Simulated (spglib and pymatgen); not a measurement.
# Ba$_{3}$W$_{2}$O$_{9}$: a form to analyse

Ba$_{3}$W$_{2}$O$_{9}$: trigonal, a = 10.2065 Å, b = 10.2065 Å, c = 14.0142 Å, α = 90.00°, β = 90.00°, γ = 120.00°.

Q: Compute d for (121) and (3 1 -2) and their interplanar angle.

A: d(121) = 3.250 Å, d(3 1 -2) = 2.314 Å, angle between normals 42.1°; both lie in the zone [-1 1 -1].

Q: Compute d for (313) and (-2 3 1) and their interplanar angle.

A: d(313) = 2.171 Å, d(-2 3 1) = 3.250 Å, angle between normals 81.2°; both lie in the zone [-8 -9 11].

Q: Give the spacings of the planes (-2 2 1) and (-1 1 3) and the angle between them.

A: d(-2 2 1) = 4.215 Å, d(-1 1 3) = 4.130 Å, angle between normals 44.6°; both lie in the zone [110].

Coordinates from mp-18867 of the Materials Project (computed, not measured). Worked out with spglib and pymatgen to 0.01 Å.
